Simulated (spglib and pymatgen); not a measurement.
Dy$_{3}$Ga$_{9}$Pd$_{2}$ in Immm

Space group Immm (No. 71); a = 4.310 Å, b = 9.498 Å, c = 12.624 Å, α = β = γ = 90.00°

```
atom  site  symmetry       x       y       z
----  ----  --------  ------  ------  ------
Dy      2c       mmm  0.0000  0.0000  0.5000
Dy      4i       mm2  0.0000  0.0000  0.1992
Ga      8l       m..  0.0000  0.2825  0.3616
Ga      8l       m..  0.0000  0.3665  0.1558
Ga      2b       mmm  0.5000  0.0000  0.0000
Pd      4g       m2m  0.0000  0.1833  0.0000
```

Expand the sites to the full conventional cell.

28 atoms, in fractional coordinates:

```json
[
 {"atom": "Dy", "x": "0.0000", "y": "0.0000", "z": "0.5000"},
 {"atom": "Dy", "x": "0.5000", "y": "0.5000", "z": "0.0000"},
 {"atom": "Dy", "x": "0.0000", "y": "0.0000", "z": "0.1992"},
 {"atom": "Dy", "x": "0.0000", "y": "0.0000", "z": "0.8008"},
 {"atom": "Dy", "x": "0.5000", "y": "0.5000", "z": "0.3008"},
 {"atom": "Dy", "x": "0.5000", "y": "0.5000", "z": "0.6992"},
 {"atom": "Ga", "x": "0.0000", "y": "0.2825", "z": "0.3616"},
 {"atom": "Ga", "x": "0.0000", "y": "0.2825", "z": "0.6384"},
 {"atom": "Ga", "x": "0.0000", "y": "0.7175", "z": "0.3616"},
 {"atom": "Ga", "x": "0.0000", "y": "0.7175", "z": "0.6384"},
 {"atom": "Ga", "x": "0.5000", "y": "0.2175", "z": "0.1384"},
 {"atom": "Ga", "x": "0.5000", "y": "0.2175", "z": "0.8616"},
 {"atom": "Ga", "x": "0.5000", "y": "0.7825", "z": "0.1384"},
 {"atom": "Ga", "x": "0.5000", "y": "0.7825", "z": "0.8616"},
 {"atom": "Ga", "x": "0.0000", "y": "0.3665", "z": "0.1558"},
 {"atom": "Ga", "x": "0.0000", "y": "0.3665", "z": "0.8442"},
 {"atom": "Ga", "x": "0.0000", "y": "0.6335", "z": "0.1558"},
 {"atom": "Ga", "x": "0.0000", "y": "0.6335", "z": "0.8442"},
 {"atom": "Ga", "x": "0.5000", "y": "0.1335", "z": "0.3442"},
 {"atom": "Ga", "x": "0.5000", "y": "0.1335", "z": "0.6558"},
 {"atom": "Ga", "x": "0.5000", "y": "0.8665", "z": "0.3442"},
 {"atom": "Ga", "x": "0.5000", "y": "0.8665", "z": "0.6558"},
 {"atom": "Ga", "x": "0.0000", "y": "0.5000", "z": "0.5000"},
 {"atom": "Ga", "x": "0.5000", "y": "0.0000", "z": "0.0000"},
 {"atom": "Pd", "x": "0.0000", "y": "0.1833", "z": "0.0000"},
 {"atom": "Pd", "x": "0.0000", "y": "0.8167", "z": "0.0000"},
 {"atom": "Pd", "x": "0.5000", "y": "0.3167", "z": "0.5000"},
 {"atom": "Pd", "x": "0.5000", "y": "0.6833", "z": "0.5000"}
]
```

The structure is the DFT-relaxed one (GGA, GGA+U or r2SCAN) of Materials Project entry mp-1104013. By spglib and pymatgen, symprec 0.01 Å.
